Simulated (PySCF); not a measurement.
Gas-phase reaction: 3 GeH2F2 → GeH4 + 2 GeF2 + 2 HF

Computed with PySCF (xtb for GFN2) and rigid-rotor harmonic-oscillator thermochemistry at 1 bar. † marks an energy on the PBE0/def2-TZVP geometry and frequencies; other levels use their own. 6-31G* has spherical d functions here. All species are closed-shell singlets. B3LYP is the form with VWN-RPA correlation. Ge: all electrons, no relativistic terms. GeH2F2: computed as isolated molecules; such fragments, hydroxides, amides, oligomers or adducts are transient or little studied in the gas. The harmonic model lacks anharmonicity and excited electronic states, which grow with temperature; levels with a mode under 35 cm⁻¹ are left out.

ΔH° and ΔS° at 298 K: B3LYP/def2-TZVP† 150 kJ, 275 J/K; BLYP/def2-TZVP† 111 kJ, 275 J/K; GFN2-xTB 42 kJ, 266 J/K; HF/6-31G* 265 kJ, 278 J/K; HF/def2-TZVP† 241 kJ, 275 J/K; M06-2X/def2-TZVP† 244 kJ, 275 J/K.

Question: With the heat capacities included, give log10 K (1 bar) at 500, 1000, 1200, 1600, 2000 K from B3LYP/def2-TZVP†, BLYP/def2-TZVP†, GFN2-xTB, HF/6-31G*, HF/def2-TZVP†, M06-2X/def2-TZVP†.

Answer: 
```csv
T (K),B3LYP/def2-TZVP†,BLYP/def2-TZVP†,GFN2-xTB,HF/6-31G*,HF/def2-TZVP†,M06-2X/def2-TZVP†
500,-1.3,2.8,9.5,-13.1,-10.8,-11.1
1000,6.5,8.5,11.3,0.7,1.7,1.6
1200,7.7,9.4,11.5,3.0,3.7,3.6
1600,9.1,10.4,11.7,5.7,6.1,6.0
2000,9.9,10.9,11.7,7.2,7.5,7.4
```
